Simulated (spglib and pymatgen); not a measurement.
Total pair distribution g(r) of the ideal crystal, all pairs weighted alike, broadened by a Gaussian of σ = 0.08 Å:

```
r (Å) | g(r)
      2.8 |  0.00
      2.9 |  0.02
      3.0 | #### 0.50
      3.1 | ################# 2.36
      3.2 | ###################### 3.02
      3.3 | ################## 2.38
      3.4 | ############### 2.08
      3.5 | ####### 0.91
      3.6 | ########## 1.34
      3.7 | ############################## 4.07
      3.8 | ############################# 3.97
      3.9 | ########## 1.31
      4.0 | # 0.20
      4.1 | ### 0.34
      4.2 | #### 0.58
      4.3 | #### 0.56
      4.4 | ## 0.33
      4.5 | # 0.20
      4.6 | #### 0.52
      4.7 | ###### 0.75
      4.8 | ##### 0.66
      4.9 | ## 0.32
      5.0 | ###### 0.84
      5.1 | ########### 1.47
      5.2 | ######## 1.04
      5.3 | ##### 0.61
      5.4 | ##### 0.67
      5.5 | ##### 0.67
      5.6 | ###### 0.84
      5.7 | ### 0.39
      5.8 | ## 0.29
      5.9 | ######### 1.23
      6.0 | ################## 2.38
```

### Question
Which structure gives this pair distribution?
(A) CoSn, P6/mmm (No. 191), a = b = 5.2460 Å, c = 4.1876 Å, α = β = 90.00°, γ = 120.00°
(B) CaSn, Cmcm (No. 63), a = 4.8275 Å, b = 11.5073 Å, c = 4.3832 Å, α = β = γ = 90.00°
(C) SnS, Cmcm (No. 63), a = 4.0904 Å, b = 11.7962 Å, c = 4.0903 Å, α = β = γ = 90.00°
(D) Ca2Sn, Pnma (No. 62), a = 7.9440 Å, b = 5.0668 Å, c = 9.5603 Å, α = β = γ = 90.00°

### Answer
D, Ca2Sn, Pnma (No. 62), a = 7.9440 Å, b = 5.0668 Å, c = 9.5603 Å, α = β = γ = 90.00°

Other candidates: CaSn, DFT-relaxed, Materials Project mp-2450; SnS, DFT-relaxed, Materials Project mp-559676; CoSn, DFT-relaxed, Materials Project mp-20536.

Structure: Materials Project mp-22735, relaxed with DFT. (spglib and pymatgen; tolerance 0.01 Å.)
